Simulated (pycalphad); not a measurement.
## Effect of Al content in Sn-Al

Computed with pycalphad from the COST 507 light-alloy database (1999), at 1 atm. The data set is of 1999 and partly superseded. Amounts are mole fractions of atoms.

One of these alloys has its liquidus at 624 K, its solidus at 502 K, and holds bct (Sn) 0.93, fcc 0.07 at 360 K. Which?
(A) Sn-4.95Al (at.%)
(B) Sn-7.43Al (at.%)
(C) Sn-2.48Al (at.%)

B, Sn-7.43Al (at.%). The others: Sn-2.48Al (at.%), liquidus 521, solidus 502; Sn-4.95Al (at.%), liquidus 583, solidus 502
